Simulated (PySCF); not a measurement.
Gas-phase reaction: 4 GaH2Cl + C4H8 (isobutene) = 2 GaHCl2 + 2 GaH(CH3)2

Method: PySCF energies plus ideal-gas RRHO corrections (1 bar). † marks an energy on the PBE0/def2-TZVP geometry and frequencies; other levels use their own. MP2 freezes the core. 6-31G* has spherical d functions here. All species are closed-shell singlets. B3LYP is the form with VWN-RPA correlation. Ga: all electrons, no relativistic terms. Methyl groups turn as free rotors in GaH(CH3)2. GaH2Cl, GaHCl2, GaH(CH3)2: computed as isolated molecules; such fragments, hydroxides, amides, oligomers or adducts are transient or little studied in the gas. MP2 isn't extrapolated to the basis-set limit; its ΔH°(298 K) is -163.6 kJ in def2-SVP and -198.6 kJ in def2-TZVPP. The harmonic model lacks anharmonicity and excited electronic states, which grow with temperature; levels with a mode under 35 cm⁻¹ are left out. Internal rotation in C4H8 (isobutene) is treated as a harmonic vibration of one conformer, which makes the entropy rough.

```json
[
 {"level": "B3LYP/6-31G*", "ΔE electronic, kJ": "-164", "ΔH°(298 K), kJ": "-141", "ΔS°(298 K), J/K": "-108", "ΔG°(1400 K), kJ": "11"},
 {"level": "BLYP/def2-TZVP†", "ΔE electronic, kJ": "-159", "ΔH°(298 K), kJ": "-139", "ΔS°(298 K), J/K": "-108", "ΔG°(1400 K), kJ": "12"},
 {"level": "HF/def2-TZVP†", "ΔE electronic, kJ": "-138", "ΔH°(298 K), kJ": "-118", "ΔS°(298 K), J/K": "-108", "ΔG°(1400 K), kJ": "33"},
 {"level": "M06-2X/def2-TZVP†", "ΔE electronic, kJ": "-209", "ΔH°(298 K), kJ": "-189", "ΔS°(298 K), J/K": "-108", "ΔG°(1400 K), kJ": "-38"},
 {"level": "MP2/def2-SVP†", "ΔE electronic, kJ": "-184", "ΔH°(298 K), kJ": "-164", "ΔS°(298 K), J/K": "-108", "ΔG°(1400 K), kJ": "-13"},
 {"level": "PBE/def2-SVP", "ΔE electronic, kJ": "-173", "ΔH°(298 K), kJ": "-153", "ΔS°(298 K), J/K": "-106", "ΔG°(1400 K), kJ": "-5"},
 {"level": "PBE0/def2-SVP†", "ΔE electronic, kJ": "-182", "ΔH°(298 K), kJ": "-162", "ΔS°(298 K), J/K": "-108", "ΔG°(1400 K), kJ": "-12"},
 {"level": "r2SCAN/def2-TZVP†", "ΔE electronic, kJ": "-195", "ΔH°(298 K), kJ": "-175", "ΔS°(298 K), J/K": "-108", "ΔG°(1400 K), kJ": "-24"},
 {"level": "ωB97M-V/def2-TZVP†", "ΔE electronic, kJ": "-188", "ΔH°(298 K), kJ": "-168", "ΔS°(298 K), J/K": "-108", "ΔG°(1400 K), kJ": "-17"}
]
```
ΔH° is lowest at M06-2X/def2-TZVP† and highest at HF/def2-TZVP†. No reference value is set beside these.
